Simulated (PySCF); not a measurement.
Sn(H)2(Cl)(OEt) (C2H7ClOSn), SMILES CC[O][SnH2][Cl].

Coordinates come from a B3LYP-D3(BJ)/def2-SVP optimisation. The def2 effective core potentials stand for the cores of Sn; spin–orbit coupling is left out. The values are those of a single conformer.

Computed with B3LYP-D3(BJ)/def2-SVP in PySCF 2.14.0.

Frequencies are harmonic and unscaled.

Computed normal modes with their intensities:
```tsv
mode	ν (cm⁻¹)	IR (km/mol)	moving atoms (share of kinetic energy)
1	36	1.4	C 32 %, Cl 29 %, H 20 %, O 13 %
2	62	1.9	H 47 %, C 34 %, Cl 14 %
3	119	5.4	O 45 %, H 21 %, C 18 %, Cl 12 %
4	190	8.5	O 48 %, H 17 %, C 16 %, Sn 10 %, Cl 8 %
5	271	2.0	H 84 %, O 10 %
6	312	3.5	C 55 %, H 25 %, Sn 17 %
7	364	45.1	Cl 76 %, Sn 23 %
8	436	45.9	H 87 %
9	511	3.7	H 95 %
10	629	6.3	O 57 %, H 29 %, C 11 %
11	640	202.6	H 85 %, O 10 %
12	667	123.1	H 98 %
13	818	0.5	H 92 %
14	930	31.4	H 42 %, C 34 %, O 23 %
15	1089	86.3	C 57 %, H 25 %, O 18 %
16	1128	129.9	C 48 %, H 32 %, O 20 %
17	1171	3.3	H 62 %, C 36 %
18	1298	1.1	H 91 %
19	1379	3.5	H 80 %, C 20 %
20	1418	50.7	H 73 %, C 26 %
21	1451	5.9	H 97 %
22	1474	2.0	H 95 %
23	1504	8.5	H 92 %
24	1910	106.2	H 99 %
25	1957	118.2	H 99 %
26	2957	62.3	H 94 %
27	3007	36.5	H 91 %, C 9 %
28	3032	19.6	H 97 %
29	3119	22.5	H 91 %, C 9 %
30	3126	22.5	H 90 %, C 10 %
```
